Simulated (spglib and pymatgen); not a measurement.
```cif
data_F8Mn4
_chemical_formula_sum 'Mn4 F8'
_space_group_name_H-M_alt 'Pbcn'
_space_group_IT_number 60
_space_group_name_Hall '-P 2n 2ab'
_cell_length_a 4.93776
_cell_length_b 5.80697
_cell_length_c 5.36183
_cell_angle_alpha 90.000
_cell_angle_beta 90.000
_cell_angle_gamma 90.000
loop_
_atom_site_label
_atom_site_type_symbol
_atom_site_symmetry_multiplicity
_atom_site_Wyckoff_symbol
_atom_site_fract_x
_atom_site_fract_y
_atom_site_fract_z
_atom_site_occupancy
Mn1 Mn 4 c 0.00000 0.32876 0.25000 1
F1 F 8 d 0.27057 0.10475 0.42207 1
```

Q: With the formal charges Mn +2, F -1, give the electrostatic site potentials and the Ewald energy per formula unit.

A: Ewald energy -32.63 eV per MnF2 (-3148 kJ/mol). Potentials: Mn (4c) -20.80 V, F (8d) 11.83 V (zero of potential: the cell average). This is the point-charge term alone, without repulsion, polarisation or covalency.

Coordinates from mp-556585 of the Materials Project (computed, not measured). Analysis: spglib and pymatgen, 0.01 Å.
